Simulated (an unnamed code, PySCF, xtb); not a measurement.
Reaction (SMILES): CCCO[SiH2]N + 5 [H][H] (H2) -> 3 C (CH4) + N (NH3) + O (H2O) + [SiH4] (SiH4)
Each molecule is optimised on its own at B3LYP-D3(BJ)/def2-TZVP (unnamed code), one conformer each, not searched for the lowest. Frequencies are from the unnamed code or PySCF.

Property: energy of full hydrogenation (enthalpy at 298 K, with B3LYP-D3(BJ) rigid-rotor harmonic-oscillator terms), in kcal/mol. Cores are frozen in the correlated levels unless marked. No spin-orbit coupling. Non-relativistic. Basis-set limits of correlation are two-point, X^-3; Hartree-Fock from the larger set.

| level | program | energy of full hydrogenation (kcal/mol) |
|---|---|---|
| GFN2-xTB | xtb | -22.5 |
| BLYP/def2-TZVPD | unnamed code | -25.3 |
| B3LYP-D3(BJ)/def2-TZVPD | unnamed code + dftd3 | -18.3 |
| B3LYP-D4/def2-TZVPD | unnamed code + dftd4 | -17.9 |
| PBE0/6-31G* | unnamed code | -18.0 |
| PBE0-D4/def2-TZVP | unnamed code + dftd4 | -18.0 |
| PBE0-D4/def2-TZVPD | unnamed code + dftd4 | [?] |
| PBE0/def2-QZVPP | unnamed code | [?] |
| CAM-B3LYP-D3(BJ)/def2-TZVPD | unnamed code + dftd3 | [?] |
| LC-wPBE/def2-TZVPD | unnamed code | [?] |
| B2PLYP-D3(BJ)/def2-TZVPD | unnamed code + dftd3 | -16.2 |
| RPA@PBE/cc-pV(T+d)Z | unnamed code | -16.1 |
| SCS-MP2/cc-pV(Q+d)Z | unnamed code | -15.9 |
| CCSD/cc-pV(D+d)Z | unnamed code | -26.2 |
| CCSD(T)/CBS(cc-pV(T+d)Z,cc-pV(Q+d)Z) | unnamed code | -16.5 |

**Question.** Complete the blanks.

**Answer.** 
- PBE0-D4/def2-TZVPD, energy of full hydrogenation (kcal/mol): -20.3
- PBE0/def2-QZVPP, energy of full hydrogenation (kcal/mol): -25.4
- CAM-B3LYP-D3(BJ)/def2-TZVPD, energy of full hydrogenation (kcal/mol): -19.0
- LC-wPBE/def2-TZVPD, energy of full hydrogenation (kcal/mol): -22.7
